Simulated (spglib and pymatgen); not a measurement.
**ScCu in Pm-3m**

Space group Pm-3m (No. 221); a = b = c = 3.241 Å, α = β = γ = 90.00°

| atom | site | symmetry | x | y | z |
|---|---|---|---|---|---|
| Sc | 1b | m-3m | 0.5000 | 0.5000 | 0.5000 |
| Cu | 1a | m-3m | 0.0000 | 0.0000 | 0.0000 |

Problem. What layers does a cut along (211) meet, and what is the surface unit cell?

Solution. Surface mesh 4.583 Å × 5.613 Å, angle 90.0°, area 25.73 Å². The stacking repeats (up to a lateral shift) every 1.323 Å. Layers (atoms within 0.1 Å grouped), per mesh:

```
layer  height (Å)  atoms  gap to next (Å)
-----  ----------  -----  ---------------
1            0.00  Sc Cu             1.32
```

Coordinates from mp-1169 of the Materials Project (computed, not measured). By spglib and pymatgen, symprec 0.01 Å.
